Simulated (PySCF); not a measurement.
Gas-phase reaction: 6 CHF = 2 CHF2 + 2 C2HF + H2

Computed with PySCF (xtb for GFN2) and rigid-rotor harmonic-oscillator thermochemistry at 1 bar. † marks an energy on the PBE0/def2-TZVP geometry and frequencies; other levels use their own. CCSD(T) freezes the core. Open shells (unrestricted): CHF2 (multiplicity 2); the rest are closed-shell singlets. GFN2 has no spin-polarisation term. CHF, CHF2: computed as isolated molecules; such fragments, hydroxides, amides, oligomers or adducts are transient or little studied in the gas. CCSD(T) isn't extrapolated to the basis-set limit.

r2SCAN/def2-TZVP† gives ΔH°(298 K) = -1289 kJ.

Question: What do CCSD(T)/def2-TZVPP†, PBE/def2-TZVP†, GFN2-xTB give?

Answer: CCSD(T)/def2-TZVPP†: -1131 kJ; PBE/def2-TZVP†: -1250 kJ; GFN2-xTB: -1368 kJ. For scale, ΔH°(298 K) is -1289 kJ at this level, -1130 kJ at ωB97M-V/def2-TZVP†, and runs from -1399 to -1056 kJ over the 20 levels computed.
